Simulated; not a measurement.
Mean-square displacements in Si, cell Si64, first heated far above this temperature, then brought to it [in the run: mean temperature 2185 K (target 2110 K); density 2.43 g/cm³, volume -4 % from the start crystal's; mean pressure 0.5 GPa against a target of 0; one k-point, which a denser mesh shifts by 0.0 GPa in pressure and 0.09 eV/Å in forces], at 2185 K. Level of theory: PBE (plane waves, PAW).

| t (ps) | MSD Si (Å²) |
|---|---|
| 0.024 | 0.102 |
| 0.034 | 0.192 |
| 0.052 | 0.389 |
| 0.076 | 0.690 |
| 0.112 | 1.19 |
| 0.166 | 2.09 |
| 0.244 | 3.54 |
| 0.358 | 5.87 |
| 0.526 | 9.38 |
| 0.772 | 14.5 |
| 1.136 | 22.3 |
| 1.668 | 34.0 |
| 2.450 | 52.8 |
| 3.600 | 81.4 |

**Question.** Which species diffuse, and with what coefficients (D = slope/6 at long times)?

**Answer.** All species diffuse (liquid). D(Si) = 41 × 10⁻⁵ cm²/s (± 5 % between four groups of atoms) (1 Å²/ps = 10⁻⁴ cm²/s; fit over 20 to 60 % of the run; no finite-size correction, which would raise a liquid's D by some tens of per cent).
